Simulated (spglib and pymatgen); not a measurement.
RbSmSe2: trigonal, a = 4.3135 Å, b = 4.3135 Å, c = 23.8515 Å, α = 90.00°, β = 90.00°, γ = 120.00°.

Question: Compute d for (-2 1 2) and (3 -2 1) and their interplanar angle.

Answer: d(-2 1 2) = 2.122 Å, d(3 -2 1) = 1.409 Å, angle between normals 162.6°; both lie in the zone [581].

Question: Compute d for (2 -1 0) and (-1 3 -1) and their interplanar angle.

Answer: d(2 -1 0) = 2.157 Å, d(-1 3 -1) = 1.409 Å, angle between normals 109.1°; both lie in the zone [125].

Question: Compute d for (1 0 -1) and (323) and their interplanar angle.

Answer: d(1 0 -1) = 3.691 Å, d(323) = 0.852 Å, angle between normals 27.8°; both lie in the zone [1 -3 1].

Structure: Materials Project mp-10780, relaxed with DFT. By spglib and pymatgen, symprec 0.01 Å.
